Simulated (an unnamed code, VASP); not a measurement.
# Cross-check of SnGe3O8 between VASP and the unnamed code, part 2 of 2

One calculation is typed for both programs; each brings its own data sets. How far apart do they land? The cell is generated by rule, not measured, and may not be a known phase. The cell is taken from a series of runs on this material, whose earlier steps may have relaxed, scaled, displaced or heated it; both programs get it as it stands.

VASP 6.6.1 and the unnamed code.

So far: Starting point; VASP: relaxation of cell and atoms, LDA.

The structure was built from a prototype and need not be the compound's stable phase.

## 3. The unnamed code: relaxation of cell and atoms, LDA

Level of this step: the unnamed code beside VASP: Kohn-Sham DFT, plane waves, LDA (unnamed code).

The unnamed code runs on its PAW soft_1 files.

The same cell, functional (in two slightly different forms) and mesh now go to the unnamed code, which takes its cutoff from its data sets.

input.yaml

```yaml
crystal:
  lattice:
    - [4.4645214026, -0.0313276046, 0.0]
    - [-0.0313276046, 4.4645214026, 0.0]
    - [0.0, 0.0, 5.9049812969]
  atoms:
    - { symbol: O, position: [0.2996669797, 0.2996669797, 0.0162197466] }
    - { symbol: O, position: [0.2996669797, 0.2996669797, 0.4837802534] }
    - { symbol: O, position: [0.1950065621, 0.8049934379, 0.25] }
    - { symbol: O, position: [0.1817172063, 0.8182827937, 0.75] }
    - { symbol: O, position: [0.7003330203, 0.7003330203, 0.0162197466] }
    - { symbol: O, position: [0.7003330203, 0.7003330203, 0.4837802534] }
    - { symbol: O, position: [0.8049934379, 0.1950065621, 0.25] }
    - { symbol: O, position: [0.8182827937, 0.1817172063, 0.75] }
    - { symbol: Ge, position: [0.0, 0.0, 0.0067932764] }
    - { symbol: Ge, position: [0.0, 0.0, 0.4932067236] }
    - { symbol: Ge, position: [0.5, 0.5, 0.25] }
    - { symbol: Sn, position: [0.5, 0.5, 0.75] }
kpoints:
  mp_grid: { grid: [6, 6, 4] }
hamiltonian:
  xc: lda
  pseudopotentials: { kind: paw, paw: { folder: soft_1 }, xc_functional: pbe }
scf:
  occupations: { method: fixed }
output:
  forces: true
  stress: true
  eigenvalues: true
relax:
  adjacent_minimum: "off"
  f_tol: 0.001
  max_steps: 60
  cell: { stress_tol: 0.01 }
```

Run with:

```sh
$ dft run input.yaml --threads 8 --pin off --max-ram 20480MiB --backend cpu --events-out ev --progress --plain --runs-dir out
```

Numbers of over 12 decimals in the logs are rounded to 6 here.

Log:

```text
Engine: dft, x86_64-unknown-linux-gnu
Pseudopotentials: kind: paw
Pseudopotential: O, paw, valence charge 6, recommended cutoff 420 eV (normal), soft_1/O.paw
Pseudopotential: Ge, paw, valence charge 14, recommended cutoff 420 eV (normal), soft_1/Ge.paw
Pseudopotential: Sn, paw, valence charge 14, recommended cutoff 420 eV (normal), soft_1/Sn.paw
Functional definition: SPW92
  exchange = slater_x
  correlation = pw_c
Crystal: 12 atoms, lattice volume = 117.692 Å³
Basis set: ecut = 420 eV, 2327 PW (Γ)
Bands: 64, of which v1, the nominal top of the filled ones, is band 52 counted from 1 (51 counted from 0)
Symmetry: 8 space group operations
Space group: Cmmm (ITA 65), of the structure as read, at distance tolerance 4.9e-5 Å
k-points: 39 of 144
Non-local potential: O, projectors of the file, l = 0: 2, l = 1: 2, l = 2: 1
Non-local potential: Ge, projectors of the file, l = 0: 2, l = 1: 2, l = 2: 3, l = 3: 1
Non-local potential: Sn, projectors of the file, l = 0: 2, l = 1: 2, l = 2: 2, l = 3: 1
PAW form: soft (Blöchl's): semilocal exchange-correlation on the pseudo side does not see the compensation charge
PAW frozen core: O, regenerated for the run's functional, and the local potential with it (the file was generated under x = pbe(κ = 0.804, μ = 0.219515), c = pbe(β = 0.066725))
PAW frozen core: Ge, regenerated for the run's functional, and the local potential with it (the file was generated under x = pbe(κ = 0.804, μ = 0.219515), c = pbe(β = 0.066725))
PAW frozen core: Sn, regenerated for the run's functional, and the local potential with it (the file was generated under x = pbe(κ = 0.804, μ = 0.219515), c = pbe(β = 0.066725))
PAW one-centre angular grid: O, 110 points (default); XC on 64 Gauss nodes
PAW one-centre angular grid: Ge, 590 points (default); XC on 64 Gauss nodes
PAW one-centre angular grid: Sn, 590 points (default); XC on 64 Gauss nodes
Initial density: superposition of atomic densities (chi_scale 0.1, normalization cell, long waves kept (reshape's long-wave potential 0.07 eV rms))
Initial wavefunctions: pseudopotential atomic-orbital guess
Functional: x = slater, c = lda
SCF iter   1: F=—  HF=-22971.498806 eV  |F-HF|=—  |Δ(HF+E_count)|=         —  Δρ=1.01e-1  dr2=6.49e0  ethr=3.10e-3  ⟨swp⟩=4.9  Hψ=8635  notcnv=0  defer=368
preconditioner: auto → Resta (q_TF=auto, 2.673 Å⁻¹)  ε∞=3.4  [insulator: Δε(μ)=2.034 eV  Ē_g=22.400 eV  n_scr=36 (ndim 8)  ℏωp=34.9 eV  f_vac=0.000  ε∞_Penn≈3.4]
SCF iter   2: F=—  HF=-22969.799853 eV  |F-HF|=—  |Δ(HF+E_count)|=    1.70e0  Δρ=4.68e-2  dr2=1.07e0  ethr=3.10e-3  ⟨swp⟩=3.2  Hψ=4997  notcnv=0  defer=323
SCF iter   3: F=—  HF=-22969.436526 eV  |F-HF|=—  |Δ(HF+E_count)|=   3.63e-1  Δρ=1.33e-2  dr2=1.36e-1  ethr=1.03e-3  ⟨swp⟩=2.4  Hψ=2946  notcnv=0  defer=350
SCF iter   4: F=—  HF=-22969.390132 eV  |F-HF|=—  |Δ(HF+E_count)|=   4.64e-2  Δρ=2.44e-3  dr2=5.47e-3  ethr=1.31e-4  ⟨swp⟩=2.1  Hψ=3269  notcnv=0  defer=388
SCF iter   5: F=—  HF=-22969.390869 eV  |F-HF|=—  |Δ(HF+E_count)|=   7.37e-4  Δρ=1.33e-3  dr2=1.39e-3  ethr=5.26e-6  ⟨swp⟩=2.7  Hψ=4369  notcnv=0  defer=390
SCF iter   6: F=—  HF=-22969.390841 eV  |F-HF|=—  |Δ(HF+E_count)|=   2.82e-5  Δρ=4.44e-4  dr2=1.73e-4  ethr=1.33e-6  ⟨swp⟩=2.0  Hψ=4328  notcnv=0  defer=390
SCF iter   7: F=—  HF=-22969.390810 eV  |F-HF|=—  |Δ(HF+E_count)|=   3.06e-5  Δρ=1.11e-4  dr2=1.18e-5  ethr=1.66e-7  ⟨swp⟩=3.0  Hψ=4250  notcnv=0  defer=282
SCF iter   8: F=—  HF=-22969.390811 eV  |F-HF|=—  |Δ(HF+E_count)|=   8.11e-7  Δρ=3.49e-5  dr2=1.23e-6  ethr=1.13e-8  ⟨swp⟩=2.0  Hψ=4516  notcnv=0  defer=276
SCF iter   9: F=—  HF=-22969.390812 eV  |F-HF|=—  |Δ(HF+E_count)|=   5.55e-7  Δρ=1.31e-5  dr2=1.75e-7  ethr=1.18e-9  ⟨swp⟩=2.0  Hψ=3959  notcnv=0  defer=276
SCF iter  10: F=-22969.390812 eV  HF=-22969.390812 eV  |F-HF|=3.96e-8  |Δ(HF+E_count)|=  1.75e-10  Δρ=7.60e-6  dr2=5.38e-8  ethr=9.62e-11  ⟨swp⟩=14.2  Hψ=12665  notcnv=0
SCF 1 converged in 10 iterations: F = -22969.390812 eV  dr2 = 5.38e-8
  greatest PAW one-centre occupation: 1.000 electrons in one spin orbital (limit 2), on the Ge atom at site 10 (counted from 0), in its partial waves of l = 2
relax step   1: F+E_penalty+E_count = -22969.39081151 eV  Δ(F+E_penalty+E_count) = +0.000e0 eV  max|allowed force component| = 5.997e-4 eV/Å  Δτ_max = 0.0000 Å  P = +0.002 GPa  Ω = 117.692 Å³  (10 SCF iters, dr2 threshold 1.00e-7 eV, accepted)
Initial density: handed on by an earlier stage of this run
Initial wavefunctions: pseudopotential atomic-orbital guess (no wavefunctions were taken with the density)
iter 1 solved again at ethr=2.63e-8 eV; its pass at ethr=3.10e-3 eV (dr2=2.74e-5 eV) is discarded
SCF iter   1: F=—  HF=-22969.390809 eV  |F-HF|=—  |Δ(HF+E_count)|=         —  Δρ=7.67e-6  dr2=5.46e-8  ethr=2.63e-8  ⟨swp⟩=4.1  Hψ=15528  notcnv=0  defer=390
preconditioner: auto → Resta (q_TF=auto, 2.673 Å⁻¹)  ε∞=3.6  [insulator: Δε(μ)=1.499 eV  Ē_g=21.712 eV  n_scr=36 (ndim 8)  ℏωp=34.9 eV  f_vac=0.006  ε∞_Penn≈3.6]
SCF iter   2: F=—  HF=-22969.390812 eV  |F-HF|=—  |Δ(HF+E_count)|=   2.90e-6  Δρ=2.71e-6  dr2=8.45e-9  ethr=5.25e-11  ⟨swp⟩=3.0  Hψ=4377  notcnv=0  defer=375
SCF iter   3: F=—  HF=-22969.390812 eV  |F-HF|=—  |Δ(HF+E_count)|=  7.06e-10  Δρ=1.36e-6  dr2=2.59e-9  ethr=8.13e-12  ⟨swp⟩=2.0  Hψ=2956  notcnv=0  defer=375
SCF iter   4: F=—  HF=-22969.390812 eV  |F-HF|=—  |Δ(HF+E_count)|=  6.18e-11  Δρ=7.12e-7  dr2=4.77e-10  ethr=2.49e-12  ⟨swp⟩=2.0  Hψ=3063  notcnv=0  defer=375
SCF iter   5: F=—  HF=-22969.390812 eV  |F-HF|=—  |Δ(HF+E_count)|=  9.09e-11  Δρ=1.68e-7  dr2=2.15e-11  ethr=1.00e-12  ⟨swp⟩=2.0  Hψ=3199  notcnv=0  defer=375
SCF iter   6: F=-22969.390812 eV  HF=-22969.390812 eV  |F-HF|=7.28e-12  |Δ(HF+E_count)|=  3.64e-12  Δρ=6.22e-8  dr2=3.95e-12  ethr=1.00e-12  ⟨swp⟩=14.6  Hψ=15070  notcnv=0
SCF 2 converged in 6 iterations: F = -22969.390812 eV  dr2 = 3.95e-12
relax step   2: F+E_penalty+E_count = -22969.39081154 eV  Δ(F+E_penalty+E_count) = -2.913e-8 eV  max|allowed force component| = 6.443e-4 eV/Å  Δτ_max = 0.0000 Å  P = +0.002 GPa  Ω = 117.692 Å³  stress off target by 6.54e-3 GPa  SCF on the basis re-selected at this cell (its energy is not comparable with the rows above)  (6 SCF iters)
basis re-selected at this cell: Δ(F+E_penalty+E_count) = -2.913e-8 eV, ΔP = +0.000 GPa vs the last step (what re-selecting the basis moved, of the pressure what is left beyond the Pulay correction that the steps carried, after the strain that the cell walked since its last selection, with what the two solves' SCF thresholds leave and, on support functions, any second-order correction that the steps lacked; it is no m [...]
SCF converged after 6 iterations
Free energy (F): -22969.390812 eV
Harris-Foulkes:  -22969.390812 eV  (|F-HF|=7.28e-12)
Internal energy: -22969.390812 eV  (E = F + TS)
E sigma→0 (E₀):  -22969.390812 eV
Fermi energy:    10.062506 eV
--- Per-component energies (eV) ---
  E_band       = -358.786177
  E_kinetic    = 1808.280251
  E_local      = -9163.538673  (includes V_loc(G=0)·N_el)
  E_nonlocal   = 1280.105973
  E_hartree    = 4174.677001
  E_xc         = -897.681773
  E_vxc        = -998.194253  (∫ρ·V_xc dr)
  E_paw        = -11284.884124  (= ΣΔE_a)
  E_vpaw       = -1634.800355  (= ΣTr[D̂ρ^β])
  E_aug_tail   = 0.006888  (compensation charges beyond the density's cutoff)
  E_ewald      = -8893.281596
  E_core_change = 6.925242  (= ΣΔE_core)
  E_smearing   = -0.000000  (= −TS)
  E_closure    = -0.000000  (closes the sum)
  Σ components = -22969.390812   (vs F -22969.390812, Δ=0.00e0)
--- Forces (eV/Å), atoms counted from 1 ---
  atom   1  O      0.00010942     0.00010942     0.00031388
  atom   2  O      0.00010942     0.00010942    -0.00031388
  atom   3  O     -0.00053479     0.00053479     0.00000000
  atom   4  O      0.00064434    -0.00064434     0.00000000
  atom   5  O     -0.00010942    -0.00010942     0.00031388
  atom   6  O     -0.00010942    -0.00010942    -0.00031388
  atom   7  O      0.00053479    -0.00053479     0.00000000
  atom   8  O     -0.00064434     0.00064434     0.00000000
  atom   9  Ge     0.00000000     0.00000000    -0.00047068
  atom  10  Ge     0.00000000     0.00000000     0.00047068
  atom  11  Ge     0.00000000     0.00000000     0.00000000
  atom  12  Sn     0.00000000     0.00000000     0.00000000
  max |Σ_I F_I| component: 5.05e-29 eV/Å
--- Stress (GPa, compression-positive) ---
        0.004002      -0.002534       0.000000
       -0.002534       0.004002       0.000000
        0.000000       0.000000      -0.001118
  P = ⅓ Tr σ = 0.0023 GPa (0.023 kbar)
--- Band table (eV; the first three rows and the last of 39) ---
  k-point 0: bands = [... 48 lower, 8.3196, 9.1776, 9.2942, 10.0625, 11.5618, 15.5538, 15.9514, 16.2379, ... 8 higher]
  k-point 1: bands = [... 48 lower, 8.6185, 9.1406, 9.3392, 9.9111, 12.5478, 15.1360, 16.1601, 16.9487, ... 8 higher]
  k-point 2: bands = [... 48 lower, 9.0259, 9.1593, 9.3116, 9.6171, 13.8570, 14.2573, 16.6842, 17.3025, ... 8 higher]
  k-point 38: bands = [... 48 lower, 8.8773, 8.9761, 9.0234, 9.1666, 14.7955, 14.9600, 15.2895, 15.4269, ... 8 higher]
--- Relaxed structure (1 steps of the walk, 1 accepted, 1 SCFs on fresh bases) ---
  F+E_penalty+E_count = -22969.39081154 eV   max|allowed force component| = 6.443e-4 eV/Å   (the final SCF, on the basis selected at the relaxed cell)
  cell:  # Å, volume = 117.6920 Å³
    - [4.4645214026, -0.0313276046, 0.0]
    - [-0.0313276046, 4.4645214026, 0.0]
    - [0.0, 0.0, 5.9049812969]
  atoms:
    - { symbol: O, position: [0.299667, 0.299667, 0.0162197466] }
    - { symbol: O, position: [0.299667, 0.299667, 0.4837802534] }
    - { symbol: O, position: [0.1950065621, 0.8049934379, 0.25] }
    - { symbol: O, position: [0.181717, 0.818283, 0.75] }
    - { symbol: O, position: [0.700333, 0.700333, 0.0162197466] }
    - { symbol: O, position: [0.700333, 0.700333, 0.4837802534] }
    - { symbol: O, position: [0.8049934379, 0.1950065621, 0.25] }
    - { symbol: O, position: [0.818283, 0.181717, 0.75] }
    - { symbol: Ge, position: [0.0, 0.0, 0.00679328] }
    - { symbol: Ge, position: [0.0, 0.0, 0.493207] }
    - { symbol: Ge, position: [0.500000, 0.500000, 0.25] }
    - { symbol: Sn, position: [0.500000, 0.500000, 0.75] }
```

Elapsed: 8.8 s, on 8 threads of Intel Xeon at 2.70GHz, shared host; peak memory 0.8 GiB.

## 4. Differences

Known differences besides the potentials themselves: the two LDA forms differ slightly; fixed occupations in the unnamed code, narrow Gaussian smearing in VASP; the cutoff is 420 eV in the unnamed code and 600 eV in VASP; VASP's log shows a relativistic correction to its local exchange, the unnamed code's none; the unnamed code adds a Pulay correction to the stress that steers its cell, VASP none. Total energies have different zeros and are not compared.

The two programs side by side:

| quantity | unnamed code | VASP | difference |
| --- | --- | --- | --- |
| volume (Å³) | 117.69 | 118.27 | -0.48 % |
| edge a after relaxation, in the typed setting (Å) | 4.465 | 4.469 | -0.11 % |
| edge c after relaxation, in the typed setting (Å) | 5.905 | 5.921 | -0.27 % |

## 5. What came out

```yaml
difference_in_volume_relaxation_of_cell_and_atoms_lda: -0.48 %
```

**Reading.** The difference in volume is -0.48 % (relaxation of cell and atoms, LDA), within the 1.2 % picked in this series as the mark of a large difference, as far as the stopping tolerances let one tell. Such differences can come from data sets, numerical settings and the points named under the comparisons, not from the functional's error against experiment.

[Lines on the potential files, build, host, timing and source positions are cut from VASP's logs without a mark.]

[Logs are printed without paths, hosts, clocks, repeated set-up lines and the standing remarks that a program may print on its own settings, such as how far it seeks lower states.]

[Hosts, paths, dates, database ids (printed as entryN), source tags and the programs' standing remarks are cut or masked in the printed files.]

[VASP runs that did not converge can be left out without a line of their own.]
